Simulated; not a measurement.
Bond stretch in NaH, singlet.

Method: full CI/cc-pVDZ, frozen core run with an electronic-structure code.

**Question.** Relative to R = 1.94 Å, what are the energies at R = 3.48, 3.78, 5.63, 7.67 Å?

**Answer.** 48.5 mEh at 3.48 Å, 54.3 mEh at 3.78 Å, 62.5 mEh at 5.63 Å, 62.7 mEh at 7.67 Å.
